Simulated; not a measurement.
**Rh(111) / 3 layers Os(0001) / Rh(111): resistance against film thickness**

How does the resistance across the layers grow with the film in Rh(111) / 3 layers Os(0001) / Rh(111)?

Calculated with an electronic-structure code; plane-wave DFT, PBEsol, PAW files; ballistic transport by layer matching (Landauer), zero bias.

## (1) The starting structure

The cell holds 11 atoms: 8 Rh and 3 Os. Its edges and angles: a = 2.689 Å, b = 2.689 Å, c = 24.264 Å, α = 90.0°, β = 90.0°, γ = 120.0°. It derives from Rh and Os. Regions: lead, 8 atoms (8 Rh); films, 3 atoms (3 Os). The structure is stacked along c, and the current runs across the ab planes.

As a file:

```cif
data_structure
_symmetry_space_group_name_H-M 'P 1'
_symmetry_Int_Tables_number 1
_cell_length_a 2.6892
_cell_length_b 2.6892
_cell_length_c 24.2635
_cell_angle_alpha 90.000
_cell_angle_beta 90.000
_cell_angle_gamma 120.000
_cell_volume 151.96
loop_
_atom_site_label
_atom_site_type_symbol
_atom_site_fract_x
_atom_site_fract_y
_atom_site_fract_z
_atom_site_occupancy
Rh1 Rh 0.00000 0.00000 0.04525 1
Rh2 Rh 0.33333 0.66667 0.13574 1
Rh3 Rh 0.66667 0.33333 0.22624 1
Rh4 Rh 0.00000 0.00000 0.31673 1
Os5 Os 0.33333 0.66667 0.40799 1
Os6 Os 0.66667 0.33333 0.50000 1
Os7 Os 0.33333 0.66667 0.59201 1
Rh8 Rh 0.66667 0.33333 0.68327 1
Rh9 Rh 0.00000 0.00000 0.77376 1
Rh10 Rh 0.33333 0.66667 0.86426 1
Rh11 Rh 0.66667 0.33333 0.95475 1
```

## (2) With 3 layers

The film is laid into the lead at the lead's in-plane lattice, and the cell closes on the lead's own image. The mesh across the current, 32×32, is finer than the density's, because channels open and close sharply across the zone. Energies from -1 to 1 eV in steps of 0.036 eV cover the slope of the Fermi function at 300 K, so the program can form a conductance.

input.yaml

```yaml
crystal:
  lattice:
    - [2.6891977995, 0.0, 0.0]
    - [-1.3445988998, 2.3289136102, 0.0]
    - [0.0, 0.0, 24.2635042524]
  atoms:
    - { symbol: Rh, position: [0.0, 0.0, 0.0452473968] }
    - { symbol: Rh, position: [0.3333333333, 0.6666666667, 0.1357421904] }
    - { symbol: Rh, position: [0.6666666667, 0.3333333333, 0.2262369839] }
    - { symbol: Rh, position: [0.0, 0.0, 0.3167317775] }
    - { symbol: Os, position: [0.3333333333, 0.6666666667, 0.4079861162] }
    - { symbol: Os, position: [0.6666666667, 0.3333333333, 0.5] }
    - { symbol: Os, position: [0.3333333333, 0.6666666667, 0.5920138838] }
    - { symbol: Rh, position: [0.6666666667, 0.3333333333, 0.6832682225] }
    - { symbol: Rh, position: [0.0, 0.0, 0.7737630161] }
    - { symbol: Rh, position: [0.3333333333, 0.6666666667, 0.8642578096] }
    - { symbol: Rh, position: [0.6666666667, 0.3333333333, 0.9547526032] }
kpoints:
  mp_grid: { grid: [16, 16, 1] }
hamiltonian:
  xc: pbesol
scf:
  occupations: { method: fermi_dirac, width: 0.1 }
output:
  transmission: { leads: [[0, 1]], kmesh: [32, 32], e_range: [-1.0, 1.0], de: 0.036 }
  write_potential: true
  write_density: true
  volumetric_format: npy
  elf: true
```

Run with:

```sh
> dft run input.yaml --threads 4 --pin off --max-ram 8192MiB --backend cpu --events-out ev --progress --plain --runs-dir out
```

Numbers of over 12 decimals in the logs are rounded to 6 here.

The log of the run:

```text
Engine: dft, aarch64-unknown-linux-gnu
Pseudopotentials: kind: paw
Pseudopotential: Rh, paw, valence charge 17, recommended cutoff 420 eV (normal), Rh.paw
Pseudopotential: Os, paw, valence charge 16, recommended cutoff 420 eV (normal), Os.paw
Functional definition: PBEsol
  exchange = pbesol_x
  correlation = pbesol_c
Crystal: 11 atoms, lattice volume = 151.960 Å³
Basis set: ecut = 420 eV, 3015 PW (Γ)
Bands: 111, of which v1, the nominal top of the filled ones, is band 92 counted from 1 (91 counted from 0)
Symmetry: 6 space group operations
Space group: P3m1 (ITA 156), of the structure as read, at distance tolerance 5.3e-5 Å
k-points: 30 of 256 (time reversal used)
Non-local potential: Rh, projectors of the file, l = 0: 3, l = 1: 2, l = 2: 2, l = 3: 1
Non-local potential: Os, projectors of the file, l = 0: 3, l = 1: 2, l = 2: 2, l = 3: 1
PAW form: soft (Blöchl's): semilocal exchange-correlation on the pseudo side does not see the compensation charge
PAW frozen core: Rh, regenerated for the run's functional, and the local potential with it (the file was generated under x = pbe(κ = 0.804, μ = 0.219515), c = pbe(β = 0.066725))
PAW frozen core: Os, regenerated for the run's functional, and the local potential with it (the file was generated under x = pbe(κ = 0.804, μ = 0.219515), c = pbe(β = 0.066725))
PAW one-centre angular grid: Rh, 590 points (default); XC on 64 Gauss nodes
PAW one-centre angular grid: Os, 590 points (default); XC on 64 Gauss nodes
Initial density: superposition of atomic densities (neutral atoms: chi_scale 0, normalization atom), corrected by the library's trained network
Initial wavefunctions: pseudopotential atomic-orbital guess
Functional: x = pbesol(κ = 0.804, μ = 0.123457), c = pbesol(β = 0.046)
SCF iter   1: F=—  HF=-84463.117980 eV  |F-HF|=—  |Δ(HF+E_count)|=         —  Δρ=1.25e-2  dr2=7.08e-1  ethr=1.77e-3  ⟨swp⟩=5.2  Hψ=10572  notcnv=0  defer=44
preconditioner: auto → Kerker (q_TF=auto, 2.817 Å⁻¹)  [metal: Δε(μ)=0.010 eV  Ē_g=6.224 eV  σ=0.100 eV  W_gap=0.02  n_scr=62 (ndim 8)  ℏωp=29.5 eV  f_vac=0.000  D(μ)=12.66/eV (n_scr^D=154)]
SCF iter   2: F=—  HF=-84463.092231 eV  |F-HF|=—  |Δ(HF+E_count)|=   2.57e-2  Δρ=5.84e-3  dr2=2.43e-1  ethr=3.85e-4  ⟨swp⟩=1.1  Hψ=3842  notcnv=0  defer=48
SCF iter   3: F=—  HF=-84463.081027 eV  |F-HF|=—  |Δ(HF+E_count)|=   1.12e-2  Δρ=1.09e-3  dr2=2.75e-2  ethr=1.32e-4  ⟨swp⟩=1.0  Hψ=3268  notcnv=0  defer=48
SCF iter   4: F=—  HF=-84463.080274 eV  |F-HF|=—  |Δ(HF+E_count)|=   7.53e-4  Δρ=2.69e-4  dr2=8.77e-4  ethr=1.49e-5  ⟨swp⟩=1.0  Hψ=3268  notcnv=0  defer=48
SCF iter   5: F=—  HF=-84463.080267 eV  |F-HF|=—  |Δ(HF+E_count)|=   6.97e-6  Δρ=8.33e-5  dr2=4.72e-5  ethr=4.76e-7  ⟨swp⟩=1.1  Hψ=3272  notcnv=0  defer=48
SCF iter   6: F=—  HF=-84463.080279 eV  |F-HF|=—  |Δ(HF+E_count)|=   1.24e-5  Δρ=1.80e-5  dr2=2.11e-6  ethr=2.57e-8  ⟨swp⟩=1.6  Hψ=3375  notcnv=0  defer=48
SCF iter   7: F=—  HF=-84463.080279 eV  |F-HF|=—  |Δ(HF+E_count)|=   1.14e-8  Δρ=7.32e-6  dr2=6.61e-7  ethr=1.15e-9  ⟨swp⟩=1.8  Hψ=3598  notcnv=0  defer=48
SCF iter   8: F=-84463.080279 eV  HF=-84463.080279 eV  |F-HF|=2.64e-8  |Δ(HF+E_count)|=   2.81e-8  Δρ=4.18e-6  dr2=3.20e-8  ethr=5.43e-11  ⟨swp⟩=6.3  Hψ=7843  notcnv=0
SCF 1 converged in 8 iterations: F = -84463.080279 eV  dr2 = 3.20e-8
  greatest PAW one-centre occupation: 1.000 electrons in one spin orbital (limit 2), on the Rh atom at site 7 (counted from 0), in its partial waves of l = 0
transmission: 472 of 4692 steps passed
transmission: 940 of 4692 steps passed
[...]
transmission: 4692 of 4692 steps passed
SCF converged after 8 iterations
Free energy (F): -84463.080279 eV
Harris-Foulkes:  -84463.080279 eV  (|F-HF|=2.64e-8)
Internal energy: -84462.658234 eV  (E = F + TS)
E sigma→0 (E₀):  -84462.869257 eV
Entropy (-TS):   -0.422045 eV (-38.368 meV/atom)
Fermi energy:    23.240952 eV
--- Per-component energies (eV) ---
  E_band       = -891.922809
  E_kinetic    = 6271.762052
  E_local      = -15340.853964  (includes V_loc(G=0)·N_el)
  E_nonlocal   = 2853.981946
  E_hartree    = 5603.451821
  E_xc         = -2560.673418
  E_vxc        = -3075.128322  (∫ρ·V_xc dr)
  E_paw        = -54829.937584  (= ΣΔE_a)
  E_vpaw       = -2808.604630  (= ΣTr[D̂ρ^β])
  E_aug_tail   = 0.006223  (compensation charges beyond the density's cutoff)
  E_ewald      = -26463.348706
  E_core_change = 2.953397  (= ΣΔE_core)
  E_smearing   = -0.422045  (= −TS)
  E_closure    = -0.000000  (closes the sum)
  Σ components = -84463.080279   (vs F -84463.080279, Δ=0.00e0)
--- Band table (eV; the first three rows and the last of 30) ---
  k-point 0: bands = [... 88 lower, 22.1902, 22.1902, 22.2213, 22.2213, 22.2589, 22.2589, 22.4644, 22.4644, ... 15 higher]
  k-point 1: bands = [... 88 lower, 22.0292, 22.0462, 22.1827, 22.2478, 22.2837, 22.3576, 22.3661, 22.5142, ... 15 higher]
  k-point 2: bands = [... 88 lower, 21.6423, 21.6634, 21.8910, 21.9661, 22.0773, 22.2233, 22.3194, 22.3798, ... 15 higher]
  k-point 29: bands = [... 88 lower, 23.1177, 23.4257, 23.4447, 23.4537, 23.5703, 23.6219, 23.7512, 23.9984, ... 15 higher]
--- Transmission ---
  basis      : 55 plane waves across, 46 finite elements along
  points     : 102, standing for a mesh of 32 x 32
  filling    : by the input's occupations and mesh, since the crystals that have channels conduct as metals do. If one of these is a semiconductor, that mesh has misplaced its level
  energies   : 56 from -1.000000 to 0.980000 eV about the Fermi level, 0.036000 eV apart; the leads are filled to 0.000000 eV, and channels, transmission and decay are at 0.008000 eV
  crystal 0  : Rh1, at the sites [0, 1], period 2.1957 Å, over 17.57 Å; its Hamiltonian steps by up to 5.5 meV
    offset         : up to 0.0000 Å between an atom of the period and one for which it stands
    filled         : 0.3 meV over the level at which it is neutral
    channels       : 1.792969e0 a spin
    conductance    : 2.2211e15 S/m² at 300 K; may be off by some 0.0 % by where its bands' edges are placed, 3.0 % from the k-mesh, 0.0 % from the distance to neutral
    slowest decay  : 0.0633 /Å at (0.4062, 0.1875)
  junction   : crystal 0 to crystal 0, 0.70 to 22.77 Å
    transmission   : 9.080991e-1 a spin
    conductance    : 1.1195e15 S/m² at 300 K (1.1174e15 on every other point, 1.1167e15 on every other energy)
    error estimate : 0.2 % from the energy spacing and 1.5 % from band edges of the leads and from resonances (wavevectors taken as independent; lower de), 3.4 % from the k-mesh, 4.4 % from the steps of its leads' Hamiltonians or their offsets (lay more layers), 0.0 % from the distance to neutral
    resistance     : 4.4306e-4 Ω µm² beyond half of each lead's own
```

Elapsed: 1.9 min, on 4 threads of Arm Neoverse V2, shared host; peak memory 0.83 GiB.

Reading the cycles: dr2 is the Hartree energy of the density residual (eV), the measure of convergence; HF is the Harris–Foulkes estimate of the energy, which meets the free energy F at convergence.

This step gave:

```
free energy                                                                : -84463.0803 eV
energy at zero smearing                                                    : -84462.8693 eV
Fermi energy                                                               : 23.24 eV
cell area                                                                  : 6.263 Å²
step of the lead's potential                                               : 5.5 meV
ballistic conductance of the lead                                          : 2.22e15 S/m²
estimated errors of the lead's conductance                                 : 0, 3, 0 % (band edges, k-mesh, distance from neutral)
lead conductance per cell                                                  : 1.795 G₀
conductance of the junction                                                : 1.12e15 S/m²
junction conductance per cell                                              : 0.9049 G₀
estimated errors of the junction's conductance                             : 0.2, 1.5, 3.4, 4.4, 0 % (energy step, band edges, k-mesh, leads' steps, distance from neutral)
area resistance that the stack adds (contact term taken off, spin by spin) : 0.4431 fΩ m²
```

Per spin. Transmission, zone mean against energy, zero at the Fermi level:

```csv
energy (eV),"transmission, zone mean"
-1.000,1.02
-0.892,0.997
-0.820,0.970
-0.712,0.969
-0.640,0.951
-0.532,0.928
-0.424,0.881
-0.352,0.897
-0.244,0.899
-0.136,0.892
-0.064,0.906
0.008,0.908
0.044,0.903
0.116,0.852
0.224,0.849
0.332,0.822
0.404,0.779
0.512,0.712
0.620,0.580
0.692,0.546
0.800,0.474
0.872,0.383
0.980,0.364
```

Per spin. The open channels, zone mean, lead by energy, zero at the Fermi level:

energy (eV), open channels, zone mean, lead and a bar from the least value:
```
   -1.000       1.82 ##########################
   -0.964       1.78 #########################
   -0.892       1.76 #########################
   -0.856       1.69 #######################
   -0.784       1.71 #######################
   -0.748       1.76 #########################
   -0.676       1.74 ########################
   -0.640       1.72 ########################
   -0.568       1.72 ########################
   -0.532       1.69 #######################
   -0.460       1.72 ########################
   -0.424       1.69 #######################
   -0.352       1.66 ######################
   -0.316       1.68 #######################
   -0.244       1.68 #######################
   -0.208       1.70 #######################
   -0.136       1.74 ########################
   -0.100       1.74 ########################
   -0.028       1.79 #########################
    0.008       1.79 #########################
    0.080       1.80 ##########################
    0.116       1.82 ##########################
    0.188       1.89 ############################
    0.224       1.92 ############################
    0.296       1.97 #############################
    0.332       2.00 ##############################
    0.404       1.97 #############################
    0.440       1.97 #############################
    0.512       1.82 ##########################
    0.548       1.74 ########################
    0.620       1.43 #################
    0.656       1.44 #################
    0.728       1.20 ############
    0.764       1.09 ##########
    0.836       0.96 #######
    0.872       0.85 ####
    0.944       0.82 ####
    0.980       0.65
```

Transmission over k1 and k2. At 0.0080 eV from the Fermi level.

Values, 12 rows by 16 columns, each cell a mean:
```
1.58 1.32 0.90 0.26 0.20 0.22 0.62 1.10 1.74 1.16 0.49 0.12 0.50 0.38 0.22 0.94
0.56 0.97 0.89 1.01 1.13 1.22 1.04 1.10 0.91 1.04 0.28 0.11 0.63 0.59 0.45 0.19
0.05 0.39 1.10 1.05 1.27 0.83 0.75 1.21 1.21 1.05 0.45 0.12 0.40 0.63 0.71 0.41
0.07 0.27 1.47 0.75 1.59 1.71 1.43 1.61 1.79 1.02 1.13 0.76 0.18 0.13 0.05 0.12
0.72 0.62 1.20 0.70 1.17 1.53 1.54 1.49 1.57 1.42 0.95 1.03 0.87 0.53 0.84 0.93
1.81 1.26 0.94 1.05 1.72 1.66 1.52 1.40 1.45 1.49 1.62 1.66 1.25 0.93 1.05 1.77
1.61 1.14 1.04 1.04 1.15 1.39 1.50 1.47 1.42 1.45 1.53 1.57 1.17 1.09 0.97 1.11
0.50 0.48 0.37 0.29 0.98 0.93 0.94 1.57 1.61 1.50 1.61 1.53 0.76 1.11 0.83 0.28
0.11 0.25 0.29 0.20 0.13 0.80 1.05 1.28 1.80 1.33 1.27 1.73 1.30 1.13 0.78 0.16
0.13 0.66 0.59 0.74 0.27 0.14 0.55 1.11 1.00 0.97 0.84 0.98 1.13 1.05 0.83 0.26
0.67 0.12 0.43 0.74 0.33 0.05 0.90 1.10 1.04 0.97 0.85 0.85 0.73 0.88 1.02 1.12
1.85 0.91 0.24 0.24 0.17 0.09 0.94 1.66 1.90 1.11 0.26 0.10 0.12 0.22 1.01 1.70
```
Columns: k1 (b1) from -0.5 to 0.469; rows upwards: k2 (b2) from -0.5 to 0.469.

Open channels over k1 and k2. At 0.0080 eV from the Fermi level.

Ten even steps from '_' (0.00) to '@' (3.00), each cell a mean:
```
%%%%##**%%==--------------%%****@@%%****--::--------------::++**
==**##**%%**++------------****%%##****==--__..------------__..==
++%%**%%@@@@%%##**%%@@@@****@@@@@@@@**%%++------++**==****------
----==**@@%%**%%****@@@@%%**%%**%%%%%%**----------====**==------
--------##%%********######**********@@**--------------****------
--------%%**********************************------------==------
--------@@@@@@**************************%%@@%%==----------__::--
==------%%%%@@****************************%%@@%%==------==....--
==%%++++****##******************************##********++%%--++++
##****##@@%%******************####****************%%%%####****##
@@%%%%##@@%%******************@@@@%%******************@@@@**%%@@
%%%%****%%%%####****************%%%%******************##@@%%****
==****==%%**####**************************************####****%%
++--::::**------++##@@##****************************@@####------
----..__----------**@@@@%%**************************@@@@@@------
------::------------==%%##**************************####@@------
--------**==------------==**%%************************%%**------
--------==**--------------**@@####**##**%%@@@@****##**##@@**----
==------****++**==------==%%**@@@@%%@@****@@@@%%**%%%%@@@@%%****
==--..__====--====--..__==++**####@@##**============####@@##**##
##**==..--------------..--****##@@****##--------------++##**%%##
@@%%**--++--------------++==**@@@@%%**++++--------------##==**@@
```
Columns: k1 (b1) from -0.5 to 0.469; rows upwards: k2 (b2) from -0.5 to 0.469.

ELF in the ca plane at fractional y = 0.333, with atoms of Rh and Os within 0.2 Å of it. It is the smooth field of the valence electrons, not physical close to the nuclei.

Values, 5 rows by 16 columns, each cell a mean:
```
0.24 0.21 0.23 0.24 0.50 0.47 0.24 0.23 0.26 0.30 0.35 0.61 0.37 0.30 0.30 0.50
0.26 0.20 0.24 0.26 0.63 0.58 0.26 0.23 0.25 0.36 0.38 0.55 0.41 0.34 0.30 0.62
0.24 0.21 0.24 0.24 0.49 0.46 0.24 0.23 0.26 0.31 0.35 0.59 0.37 0.31 0.30 0.49
0.36 0.25 0.34 0.27 0.26 0.25 0.28 0.33 0.30 0.40 0.31 0.34 0.31 0.38 0.30 0.27
0.37 0.25 0.34 0.27 0.25 0.25 0.29 0.33 0.29 0.39 0.31 0.33 0.31 0.37 0.29 0.26
```
Columns run along c (16.0 Å, from fractional 0.03 to 0.69 of the cell), rows up along a (2.7 Å). Atoms in or near the plane, at fractional coordinates: Rh at (0.23, 0.67), Os at (0.50, 0.67), Rh at (0.68, 0.67).

Electrostatic potential energy in the ca plane at fractional y = 0.333, with atoms of Rh and Os within 0.2 Å of it. With pseudopotentials it is smooth inside the atoms' cores, unlike the true potential.

Ten even steps from '0' (-48 eV) to '9' (25 eV), each cell a mean:
```
98899998999842379998899988899853468998899852
99999999999600048999999999999631147999999720
99999999999500038999999999998520137999999610
99999999999610048999999999999631248999999720
88899988899853589988899987899864579987789964
76789975689998899976789875689988899975679998
65689865689999999965689865589999999875579999
76789976789987899976789876689987789976689988
```
Columns run along c (16.0 Å, from fractional 0.03 to 0.69 of the cell; values clipped at the 3rd and 97th percentile), rows up along a (2.7 Å). Atoms in or near the plane, at fractional coordinates: Rh at (0.23, 0.67), Os at (0.50, 0.67), Rh at (0.68, 0.67).

Valence density in the ca plane at fractional y = 0.333, with atoms of Rh and Os within 0.2 Å of it. It is the smooth field of the valence electrons, not physical close to the nuclei.

Ten steps, logarithmic in the rise over the least value, from '0' (0 e/Å³) to '9' (14 e/Å³), each cell a mean:
```
23210122211367642123211123322357642223322357
11100011112589863111100112222578863222212479
11100001112589973111100012112588874212112589
11100011112589862111100112222478863222212479
23311123321356531123321233322356642233322246
45421245431123311245432245432223321245532123
45532245531112111245532245532122211245532112
45421234421133321245422245432234322234432123
```
Columns run along c (16.0 Å, from fractional 0.03 to 0.69 of the cell), rows up along a (2.7 Å). Atoms in or near the plane, at fractional coordinates: Rh at (0.23, 0.67), Os at (0.50, 0.67), Rh at (0.68, 0.67).

The lead's potential steps by 5.5 meV from period to period, small in itself. The program estimates the junction's conductance to 3.4 % from the k-mesh, 0 % from the leads' distance from neutral and 4.4 % from their steps.

By hand: 1/G − 1/G_lead = 1/1.119 − 1/2.221 = 0.443 fΩ m² with G in 10¹⁵ S/m².

[end of part 1 of 3]

[Logs are printed without paths, hosts, clocks, repeated set-up lines and the standing remarks that a program may print on its own settings, such as how far it seeks lower states.]

[Hosts, paths, dates, database ids (printed as entryN), source tags and the programs' standing remarks are cut or masked in the printed files.]
